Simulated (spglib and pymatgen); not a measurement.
The cell below is in an arbitrary setting: basis, origin, orientation and order of atoms are not standard.

```xyz
28
Lattice="-10.2413 -5.0461 6.6855 -9.4132 0.3749 12.0458 -13.9700 1.6202 6.0052" Properties=species:S:1:pos:R:3 pbc="T T T"
C    -18.4469    -3.2580    16.7606
C    -11.6596     0.0862    12.3298
C    -17.7297    -1.5302    14.9024
C    -14.2757     0.1716    12.6476
C    -16.4479    -3.8219    15.1363
C     -8.4903    -0.0755     8.2323
C    -13.2261     0.5143    10.2532
C    -20.0134    -2.8299    14.6840
C    -14.5604    -1.6920    10.8049
C    -12.9939    -2.1200    12.8815
C    -11.9443    -1.7773    10.4871
C    -18.0144    -3.3938    13.0597
Co   -18.2306    -3.3259    14.9101
Co   -13.1100    -0.8029    11.5674
N    -17.4085    -0.4047    14.8921
N    -29.2962    -2.5073    21.2772
N    -26.8997    -1.3265    19.7128
N    -11.5736    -4.7754     7.4402
N    -11.2079    -2.3818     9.8070
N    -21.1351    -2.5243    14.5482
N    -15.4745    -2.2513    10.3343
N     -8.8115    -1.2010     8.2426
N    -17.8710    -3.4321    11.8987
N    -15.0120     0.7760    13.3277
N     -9.1772    -3.5946     5.8758
N    -23.5316    -3.7051    16.1126
Pr   -26.8784    -3.0814    21.4842
Pr   -23.5528    -1.9502    14.3412
```

Task: What is the symmetry of this crystal? Give space group, standard cell and sites.

Result: Hexagonal, point group 6/mmm, Pearson symbol hP28; the primitive cell holds 28 atoms. Sites, in one of the equivalent choices of origin:

Space group P6₃/mmc (No. 194); a = 7.668 Å, b = 7.668 Å, c = 13.230 Å, α = 90.00°, β = 90.00°, γ = 120.00°

```csv
atom,site,symmetry,x,y,z
Pr,2c,-6m2,0.3333,0.6667,0.2500
Co,2a,-3m.,0.0000,0.0000,0.0000
C,12k,.m.,0.1146,0.2292,0.0814
N,12k,.m.,0.1861,0.3723,0.1330
```

Structure: Materials Project mp-1194133, relaxed with DFT. Worked out with spglib and pymatgen to 0.01 Å.
